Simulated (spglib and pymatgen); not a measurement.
Space group Cmcm (No. 63); a = 4.6711 Å, b = 15.1082 Å, c = 6.7512 Å, α = β = γ = 90.00°

```tsv
atom	site	symmetry	x	y	z
Ba	4c	m2m	0.0000	0.2784	0.2500
La	4c	m2m	0.0000	0.5476	0.2500
Si	8f	m..	0.0000	0.0742	0.5690
```

Q: Expand the sites to the full conventional cell.

A: 16 atoms, in fractional coordinates:

```
atom       x       y       z
----  ------  ------  ------
Ba    0.0000  0.2784  0.2500
Ba    0.0000  0.7216  0.7500
Ba    0.5000  0.2216  0.7500
Ba    0.5000  0.7784  0.2500
La    0.0000  0.4524  0.7500
La    0.0000  0.5476  0.2500
La    0.5000  0.0476  0.2500
La    0.5000  0.9524  0.7500
Si    0.0000  0.0742  0.5690
Si    0.0000  0.0742  0.9310
Si    0.0000  0.9258  0.0690
Si    0.0000  0.9258  0.4310
Si    0.5000  0.4258  0.0690
Si    0.5000  0.4258  0.4310
Si    0.5000  0.5742  0.5690
Si    0.5000  0.5742  0.9310
```

The structure is the DFT-relaxed one (GGA, GGA+U or r2SCAN) of Materials Project entry mp-1078225. Analysis: spglib and pymatgen, 0.01 Å.
